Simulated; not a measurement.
# Quick settings and what they miss: MgPt₇ (P1, 8 atoms in the cell)

Self-consistent single point.

```xyz
8
Lattice="0.0000 3.9365 3.9365 3.9365 0.0000 3.9365 3.9365 3.9365 0.0000" Properties=species:S:1:pos:R:3 pbc="T T T"
Mg     0.0062    -0.0384    -0.0038
Pt    -0.0009     2.0193     1.9493
Pt     1.9726     3.9348     1.9686
Pt     3.9490     1.9899     1.9599
Pt     1.9568    -0.0261     1.9768
Pt     1.9974     1.9638     3.9599
Pt     1.9696     1.9708    -0.0148
Pt     3.8954     3.9320     3.9502
```

Method of the run: LDA (PW92), harder PAW files (source: dft) made with PBE (plane waves).

Base settings: basis.ecutwfc = 620 eV; kpoints.mp_grid.grid = 5 5 5; kpoints.mp_grid.shift = 0.5 0.5 0.5; hamiltonian.xc = lda; hamiltonian.pseudopotentials = {kind: paw, source: dft}; scf.occupations.method = cold; scf.occupations.width = 0.2 eV.

Tight run (finer mesh or higher cutoff; not a proven limit): basis.ecutwfc: 620 eV → 870 eV; kpoints.mp_grid.grid: 5 5 5 → 7 7 7; scf.convergence.dr2_threshold: default (1e-07 eV) → 1e-09 eV. It gave Fermi level (on the code's own zero) 20.96 eV; pressure -8.81 GPa; largest force (vector length) 0.803 eV/Å.

Quick runs, as changes from the base:
- A: the base itself
- B: basis.ecutwfc: 620 eV → 370 eV; kpoints.mp_grid.grid: 5 5 5 → 6 6 6; scf.occupations.method: cold → gaussian
- C: basis.ecutwfc: 620 eV → 370 eV; kpoints.mp_grid.grid: 5 5 5 → 1 1 1
- D: basis.ecutwfc: 620 eV → 495 eV; kpoints.mp_grid.grid: 5 5 5 → 6 6 6; scf.occupations.width: 0.2 eV → 0.136 eV
- E: basis.ecutwfc: 620 eV → 495 eV; kpoints.mp_grid.grid: 5 5 5 → 2 2 2; hamiltonian.xc: lda → pbesol; scf.occupations.method: cold → fermi_dirac; scf.occupations.width: 0.2 eV → 0.136 eV [PBEsol]
- F: basis.ecutwfc: 620 eV → 370 eV; kpoints.mp_grid.grid: 5 5 5 → 3 3 3; hamiltonian.xc: lda → pbesol; scf.occupations.method: cold → fermi_dirac; scf.occupations.width: 0.2 eV → 0.5 eV [PBEsol]

Energies are extrapolated to zero smearing width, which holds to low order in the width alone.

Dashes: time of C, E, F, under 30 s; energy of E, F, another energy zero.

† marks runs with another functional, U, potentials or spin treatment: their distance from the tight run is not a convergence error alone.

The count of work is k-points × plane waves × bands × iterations; it is no time. Core times come from one kind of shared machine and are given to one figure; runs under 30 s give none.

Pressures in the table are the program's without its Pulay estimate, at a fixed set of plane waves; the tight run's value above holds the estimate.

The starting cell comes from a database of computed structures (which also holds hypothetical and non-ambient phases and stackings), without a prior relaxation at this level. Its atoms were displaced at random from the sites of space group no. 225. Spin polarisation is off. In the base run, with a pressure of about -9 GPa the cell is away from its equilibrium volume at this level.

```csv
run,energy less tight (meV/atom),pressure less tight (GPa),largest miss in a force vector (eV/Å),count of work / tight,core time / tight (rough)
A,4.4,0.06,0.034,0.18,0.2
B,663.9,-49.79,0.033,0.14,0.2
C,861.0,-50.06,1.660,0.0019,–
D,8.9,-1.34,0.031,0.22,0.2
E†,–,5.04,0.064,0.0092,–
F†,–,-39.01,0.063,0.021,–
```

Among the runs at the tight run's level, the energy misses run from 4.4 to 861.0 meV/atom.

Keys are those of the program.
